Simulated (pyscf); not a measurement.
Optimised with ωB97X-D3(BJ)/def2-SVP in PySCF.

Estimate by transition-state theory the rate constant of I–SiH₂–I + ammonia (NH₃) → H₂N–SiH(I)–I + hydrogen (H₂) (singlet surface; H–Si, H–N broken, N–Si, H–H formed) at 1200 K, with ωB97M-D3(BJ)/def2-TZVP energies (ideal gas, 1 atm, RRHO with modes under 100 cm⁻¹ raised to 100, one conformer, R ln 2 for chiral ones without a mode under 150 cm⁻¹; no tunnelling).

The electronic barrier is 35.5 kcal/mol and the thermal terms add +39.2, so ΔG‡ = 74.8 kcal/mol. With k_BT/h = 2.50e+13 s⁻¹ and RT = 2.385 kcal/mol, and a volume of 1.64e-19 cm³ per molecule at 1 atm, k = 9.8e-20 cm³ molecule⁻¹ s⁻¹. Wigner's tunnelling factor for 1566i cm⁻¹ would be 1.15. A shift of 1 kcal/mol in the barrier changes k by a factor 1.5. On the reactant side the descent ends in a complex, 6.6 kcal/mol under the separated species and 41.8 kcal/mol under the saddle at ωB97X-D3(BJ)/def2-TZVP. At the saddle there is also a short H–Si contact that neither side keeps. This is the saddle that the search found; another between the same sides may lie lower. Elements past Kr carry the def2 core potentials, without spin-orbit coupling.
